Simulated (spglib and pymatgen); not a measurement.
# TaSiPt in Pnma

Space group Pnma (No. 62); a = 6.438 Å, b = 3.804 Å, c = 7.398 Å, α = β = γ = 90.00°

```tsv
atom	site	symmetry	x	y	z
Ta	4c	.m.	0.0255	0.2500	0.6618
Si	4c	.m.	0.2705	0.2500	0.3741
Pt	4c	.m.	0.1526	0.2500	0.0690
```

Question: Expand the sites to the full conventional cell.

Answer: 12 atoms, in fractional coordinates:

```
atom       x       y       z
----  ------  ------  ------
Ta    0.0255  0.2500  0.6618
Ta    0.4745  0.7500  0.1618
Ta    0.5255  0.2500  0.8382
Ta    0.9745  0.7500  0.3382
Si    0.2295  0.7500  0.8741
Si    0.2705  0.2500  0.3741
Si    0.7295  0.7500  0.6259
Si    0.7705  0.2500  0.1259
Pt    0.1526  0.2500  0.0690
Pt    0.3474  0.7500  0.5690
Pt    0.6526  0.2500  0.4310
Pt    0.8474  0.7500  0.9310
```

The structure is the DFT-relaxed one (GGA, GGA+U or r2SCAN) of Materials Project entry mp-1208554. Worked out with spglib and pymatgen to 0.01 Å.
